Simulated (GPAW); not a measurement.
```yaml
crystal:
  lattice:
    - [2.64712, 1.52832, 4.24390]
    - [-2.64712, 1.52832, 4.24390]
    - [0.00000, -3.05663, 4.24390]
  atoms:
    - { symbol: Hf, position: [0.36873, 0.38882, 0.36780] }
    - { symbol: Hf, position: [0.61972, 0.61777, 0.63432] }
    - { symbol: Al, position: [0.46640, 0.01534, 0.00743] }
    - { symbol: Al, position: [0.01212, 0.49087, 0.00192] }
    - { symbol: Al, position: [0.02044, 0.97366, 0.51796] }
    - { symbol: Au, position: [0.01258, 0.01354, 0.97057] }
```

Computed with LDA (Perdew-Wang 92), GPAW PAW datasets LDA (gpaw-data 1.0.1) (plane waves; GPAW).

The set-up and first iterations of a GPAW log for Hf2Al3Au (P1, 6 atoms in the cell):

```
Input parameters:
  convergence: {density: 1e-05}
  kpts: {gamma: True,
         size: (4, 4, 4)}
  maxiter: 120
  mode: {ecut: 550,
         name: pw}
  nbands: -12
  occupations: {name: methfessel-paxton,
                order: 0,
                width: 0.2}
  symmetry: {symmorphic: False,
             tolerance: 0.0005}

species:
  Hf:
    name: Hafnium
    Z: 72.0
    valence: 12
    core: 60
    charge: 0.0
    file: Hf.LDA.gz

    # Using partial waves for Hf as LCAO basis

  Al:
    name: Aluminium
    Z: 13.0
    valence: 3
    core: 10
    charge: 0.0
    file: Al.LDA.gz

    # Using partial waves for Al as LCAO basis

  Au:
    name: Gold
    Z: 79.0
    valence: 11
    core: 68
    charge: 0.0
    file: Au.LDA.gz

    # Using partial waves for Au as LCAO basis

Reference energy: -1355331.493834  # eV

Spin-paired calculation

Convergence criteria:
 Maximum [total energy] change in last 3 cyles: 0.0005 eV / valence electron
   [... lines left out ...]

Density mixing:
  Method: separate
  Backend: pulay
  Linear mixing parameter: 0.05
  old densities: 5
  Damping of long wavelength oscillations: 50

Hamiltonian:
  XC and Coulomb potentials evaluated on a 60*60*60 grid
  External potential:
    NoExternalPotential

Number of atoms: 6
Number of atomic orbitals: 47
Number of bands in calculation: 34
Number of valence electrons: 44
Bands to converge: occupied

Density initialized from atomic densities
  34 bands from LCAO basis set

Atomic positions and initial magnetic moments

Positions:
   0 Hf    -0.053173    0.033542    4.775924    ( 0.0000,  0.0000,  0.0000)
   1 Hf     0.005183   -0.047595    7.943757    ( 0.0000,  0.0000,  0.0000)
   2 Al     1.194021    0.713546    2.075993    ( 0.0000,  0.0000,  0.0000)
   3 Al    -1.267311    0.762845    2.142762    ( 0.0000,  0.0000,  0.0000)
   4 Al     0.123832   -1.592224    2.173148    ( 0.0000,  0.0000,  0.0000)
   5 Au    -0.002552    0.129885   -0.014035    ( 0.0000,  0.0000,  0.0000)

Unit cell:
           periodic     x           y           z      points  spacing
  1. axis:    yes    2.647120    1.528315    4.243900    30     0.1438
  2. axis:    yes   -2.647120    1.528315    4.243900    30     0.1438
  3. axis:    yes    0.000000   -3.056631    4.243900    30     0.1438

  Lengths:   5.230074   5.230074   5.230075
  Angles:   60.813351  60.813351  60.813356

Effective grid spacing dv^(1/3) = 0.1563
     iter     time        total  log10-change:
                         energy   eigst   dens
iter:   1 --:--:--   -39.610906
iter:   2 --:--:--   -38.597968   -1.20  -1.11
iter:   3 --:--:--   -36.953301   -1.06  -1.14
iter:   4 --:--:--   -36.663996   -1.40  -1.28
iter:   5 --:--:--   -36.923696   -1.13  -1.44
iter:   6 --:--:--   -36.634893   -1.74  -1.59
iter:   7 --:--:--   -36.563841   -2.47  -1.89
iter:   8 --:--:--   -36.569347   -2.42  -2.27
iter:   9 --:--:--   -36.548203c  -2.70  -2.34
iter:  10 --:--:--   -36.548164c  -4.40  -2.71
iter:  11 --:--:--   -36.547942c  -5.16  -2.92
iter:  12 --:--:--   -36.547870c  -4.42  -2.97
iter:  13 --:--:--   -36.547600c  -5.04  -3.43
```

Task: Will this run converge, and how will it end?

Result: The run converged in 27 iterations. Convergence of the loop says nothing yet on basis, mesh or lower states. It ends on: free energy E − TS (from the program's reference atoms) -36.5840 eV; Fermi level (on the code's own zero) 9.15 eV; pressure -2.20 GPa; largest force (vector length) 2.279 eV/Å. The log goes on:

```
   [... 3 lines left out ...]
iter:  17 --:--:--   -36.547598c  -6.59  -3.85
iter:  18 --:--:--   -36.547597c  -7.18  -3.95
iter:  19 --:--:--   -36.547580c  -6.72  -4.03
iter:  20 --:--:--   -36.547579c  -7.36  -4.17
iter:  21 --:--:--   -36.547583c  -8.05c -4.18
iter:  22 --:--:--   -36.547591c  -7.30  -4.22
iter:  23 --:--:--   -36.547591c  -8.15c -4.36
iter:  24 --:--:--   -36.547589c  -7.86c -4.41
iter:  25 --:--:--   -36.547588c  -8.01c -4.56
iter:  26 --:--:--   -36.547581c  -7.28  -4.68
iter:  27 --:--:--   -36.547581c  -8.62c -5.15c
Converged after 27 iterations.

Dipole moment: (-1.876604, -3.242484, -2.018035) |e|*Ang

Energy contributions relative to reference atoms: (reference = -1355331.493834)

Kinetic:        +12.882090
Potential:       -7.620842
External:        +0.000000
XC:             -41.001435
Entropy (-ST):   -0.072869
Local:           -0.770961
SIC:             +0.000000
--------------------------
Free energy:    -36.584016
Extrapolated:   -36.547581

Showing only first 2 kpts
 Kpt  Band  Eigenvalues  Occupancy
  0    20      7.37721    2.00000
  0    21      7.90018    2.00000
  0    22      7.97914    2.00000
  0    23     10.62932    0.00000

  1    20      8.14480    2.00000
  1    21      8.27017    2.00000
  1    22      9.13384    1.11264
  1    23     11.08302    0.00000

Fermi level: 9.15387

No gap
No difference between direct/indirect transitions
Energy (eV): -36.547581

Forces in eV/Ang:
  0 Hf    0.44906   -0.11622    0.10939
  1 Hf    0.05955    0.55322   -0.02489
  2 Al    1.98898    0.79703    0.77625
  3 Al   -1.16621   -0.41583    0.10137
  4 Al   -0.89917    0.45606   -0.92221
  5 Au   -0.43229   -1.27453   -0.03998

Stress tensor:
     0.010399     0.001507    -0.001171
     0.001507     0.018091     0.002958
    -0.001171     0.002958     0.012735
Stress (GPa, Voigt): [ 1.6661  2.8985  2.0404  0.4739 -0.1876  0.2415]
```

For comparison: a first run (DFT PBEsol, plane waves, GPAW PAW datasets PBEsol (made by gpaw-setup)) was changed to give this one (xc: PBEsol → LDA; potentials: GPAW PAW datasets LDA (gpaw-data 1.0.1)), and from it to this one the pressure goes from 1.55 to -2.20 GPa and the largest force goes from 2.409 to 2.279 eV/Å.

The starting cell comes from a database of computed structures (which also holds hypothetical and non-ambient phases and stackings), without a prior relaxation at this level. Its atoms were displaced at random from the sites of space group no. 166. Spin-orbit coupling is off. Forces in this geometry exceed 1 eV/Å.

The run was DFT LDA (Perdew-Wang 92), plane waves, GPAW PAW datasets LDA (gpaw-data 1.0.1). Main settings of its input:

| key | value |
|---|---|
| mode | pw |
| ecut | 550 eV |
| xc | LDA |
| kpts | 4 4 4 |
| mesh shift (steps) | 0 0 0 |
| occupations.name | methfessel-paxton |
| occupations.width | 0.2 eV |
| occupations.order | 0 |
| nbands | -12 |
| convergence.density | 1e-05 e/electron |
| symmetry.symmorphic | false |
| symmetry.tolerance | 0.0005 |
